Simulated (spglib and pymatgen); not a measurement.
**TmMgIn: a form to analyse**

An unreduced description of a crystal follows.

```yaml
crystal:
  lattice:
    - [3.70725, -6.42115, 0.00000]
    - [7.41450, 0.00000, 4.62520]
    - [3.70725, -6.42115, 4.62520]
  atoms:
    - { symbol: In, position: [0.01349, 0.51594, 0.28873] }
    - { symbol: In, position: [0.84682, 0.18261, 0.12207] }
    - { symbol: In, position: [0.68015, 0.84928, 0.95540] }
    - { symbol: Mg, position: [0.10510, 0.18261, 0.62207] }
    - { symbol: Mg, position: [0.58854, 0.42433, 0.38035] }
    - { symbol: Mg, position: [0.34682, 0.94089, 0.86379] }
    - { symbol: Tm, position: [0.28304, 0.18261, 0.12207] }
    - { symbol: Tm, position: [0.84682, 0.61883, 0.68585] }
    - { symbol: Tm, position: [0.41060, 0.74639, 0.55829] }
```

Q: Reduce this cell to its standard setting and name the space group.

A: Hexagonal, point group -6m2, Pearson symbol hP9; the primitive cell holds 9 atoms. Sites, in one of the equivalent choices of origin:

Space group P-62m (No. 189); a = 7.4145 Å, b = 7.4145 Å, c = 4.6252 Å, α = 90.00°, β = 90.00°, γ = 120.00°

```tsv
atom	site	symmetry	x	y	z
Tm	3f	m2m	0.0000	0.5638	0.0000
Mg	3g	m2m	0.7583	0.7583	0.5000
In	2d	-6..	0.3333	0.6667	0.5000
In	1a	-62m	0.0000	0.0000	0.0000
```

Structure: Materials Project mp-20979, relaxed with DFT. (spglib and pymatgen; tolerance 0.01 Å.)
